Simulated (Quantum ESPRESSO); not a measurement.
**Relaxation of cell and atoms of RuO2 (P4_2/mnm, 6 atoms in the cell) at several settings**

```xyz
6
Lattice="4.4126 0.0000 0.0000 0.0000 4.4126 0.0000 0.0000 0.0000 3.0628" Properties=species:S:1:pos:R:3 pbc="T T T"
Ru     2.2063     2.2063     1.5314
Ru     0.0000     0.0000     0.0000
O      3.5541     0.8585     1.5314
O      0.8585     3.5541     1.5314
O      1.3478     1.3478     0.0000
O      3.0648     3.0648     0.0000
```

Base: PBE, GBRV 1.5 ultrasoft (PBE) pseudopotentials (Quantum ESPRESSO). Its settings: ecutwfc = 40 Ry; ecutrho = 320 Ry; occupations = smearing; smearing = cold; degauss = 0.019992 Ry; potentials = {Ru: ru_pbe_v1.2.uspp.F.UPF, O: o_pbe_v1.2.uspp.F.UPF}; K_POINTS = automatic 6 6 9 0 0 0; conv_thr = 1e-11 Ry. Starting volume 9.94 Å³ per atom.

Each line gives the change from the base single point and the result:

- calculation: scf → vc-relax; tprnfor: true → default; tstress: true → default: pressure 0.17 GPa; largest force (vector length) 0.004 eV/Å; final cell a = 4.5194 Å, b = 4.5194 Å, c = 3.1238 Å, α = 90.00°, β = 90.00°, γ = 90.00°; final volume per atom 10.63 Å³; relaxation steps 5; free energy against the base single point -43.4 meV/atom.
- calculation: scf → vc-relax; tprnfor: true → default; tstress: true → default; press: default → 20 kbar: pressure 2.16 GPa; final cell a = b = 4.5052 Å, c = 3.1194 Å, α = β = γ = 90.00°; final volume per atom 10.55 Å³; relaxation steps 4; free energy against the base single point -42.7 meV/atom.
- calculation: scf → vc-relax; tprnfor: true → default; tstress: true → default; pseudopotentials: {Ru: ru_pbe_v1.2.uspp.F.UPF, O: o_pbe_v1.2.uspp.F.UPF} → {Ru: ru_lda_v1.2.uspp.F.UPF, O: o_lda_v1.2.uspp.F.UPF} [DFT, LDA (PZ), plane waves, GBRV 1.5 ultrasoft (LDA) pseudopotentials]: pressure 0.02 GPa; final cell a = b = 4.428 Å, c = 3.079 Å, α = β = γ = 90.00°; final volume per atom 10.06 Å³; relaxation steps 5.

The starting cell comes from a database of computed structures (which also holds hypothetical and non-ambient phases and stackings), without a prior relaxation at this level. Its lattice was rescaled by a random factor within 2.5 % of one. Spin polarisation is off.
